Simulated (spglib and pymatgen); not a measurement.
Simulated powder pattern, Fe Kα, λ = 1.93735 Å (kinematic, ideal powder, no thermal factors, no anomalous dispersion; the 14 strongest lines at most, above 1 %, up to 2θ = 90°):

```tsv
2θ (°)	I/Imax (%)
15.00	48
27.39	49
35.10	31
38.21	29
42.26	10
46.09	26
46.55	27
47.78	100
57.60	7.8
59.61	14
67.59	17
86.62	17
87.28	19
89.99	8.4
```

Question: Which structure gives this pattern?
A. Li2Mg, P-62m (No. 189), a = b = 5.2965 Å, c = 5.0627 Å, α = β = 90.00°, γ = 120.00°
B. Li2Mg, Amm2 (No. 38), a = 5.0918 Å, b = 3.0669 Å, c = 15.8636 Å, α = β = γ = 90.00°
C. Li2Mg, P-3m1 (No. 164), a = b = 3.1119 Å, c = 15.1506 Å, α = β = 90.00°, γ = 120.00°
D. Li2Mg, Cmcm (No. 63), a = 3.2906 Å, b = 14.8460 Å, c = 4.9031 Å, α = β = γ = 90.00°

Answer: D, Li2Mg, Cmcm (No. 63), a = 3.2906 Å, b = 14.8460 Å, c = 4.9031 Å, α = β = γ = 90.00°

Other candidates: Li2Mg, DFT-relaxed, Materials Project mp-1094562; Li2Mg, DFT-relaxed, Materials Project mp-1094569; Li2Mg, DFT-relaxed, Materials Project mp-1094576.

Structure: Materials Project mp-976982, relaxed with DFT. Analysis: spglib and pymatgen, 0.01 Å.
